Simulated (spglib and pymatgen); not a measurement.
## LiGa3 structure problem

The cell below is in an arbitrary setting: basis, origin, orientation and order of atoms are not standard.

```yaml
crystal:
  lattice:
    - [-4.07155, 0.00000, 4.07155]
    - [0.00000, 4.07155, 0.00000]
    - [0.00000, 4.07155, -4.07155]
  atoms:
    - { symbol: Ga, position: [0.15847, 0.01628, 0.28904] }
    - { symbol: Ga, position: [0.15847, 0.01628, 0.78904] }
    - { symbol: Ga, position: [0.65847, 0.01628, 0.78904] }
    - { symbol: Li, position: [0.65847, 0.01628, 0.28904] }
```

Question: Reduce this cell to its standard setting and name the space group.

Answer: Cubic, point group m-3m, Pearson symbol cP4, Cu3Au type structure; the primitive cell holds 4 atoms. Sites, in one of the equivalent choices of origin:

Space group Pm-3m (No. 221); a = b = c = 4.0716 Å, α = β = γ = 90.00°

```
atom  site  symmetry       x       y       z
----  ----  --------  ------  ------  ------
Li      1a      m-3m  0.0000  0.0000  0.0000
Ga      3c    4/mm.m  0.0000  0.5000  0.5000
```

Structure: Materials Project mp-863257, relaxed with DFT. By spglib and pymatgen, symprec 0.01 Å.
